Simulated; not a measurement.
**NbO₂: one structure**

NbO$_{2}$: tetragonal, a = 3.5504 Å, b = 3.5504 Å, c = 5.1307 Å, α = 90.00°, β = 90.00°, γ = 90.00°.

**Question.** Give the spacings of the planes (3 -2 -1) and (111) and the angle between them.

**Answer.** d(3 -2 -1) = 0.967 Å, d(111) = 2.255 Å, angle between normals 84.8°; both lie in the zone [-1 -4 5].

**Question.** Compute d for (-1 -2 3) and (1 2 -2) and their interplanar angle.

**Answer.** d(-1 -2 3) = 1.164 Å, d(1 2 -2) = 1.350 Å, angle between normals 168.9°; both lie in the zone [-2 1 0].

**Question.** Give the spacings of the planes (3 -1 3) and (113) and the angle between them.

**Answer.** d(3 -1 3) = 0.939 Å, d(113) = 1.413 Å, angle between normals 48.4°; both lie in the zone [-3 -3 2].

The structure was relaxed: PBE, not spin-polarised, no dispersion term. The cell is a decorated prototype, which may or may not be a known phase. Worked out with spglib and pymatgen to 0.01 Å.
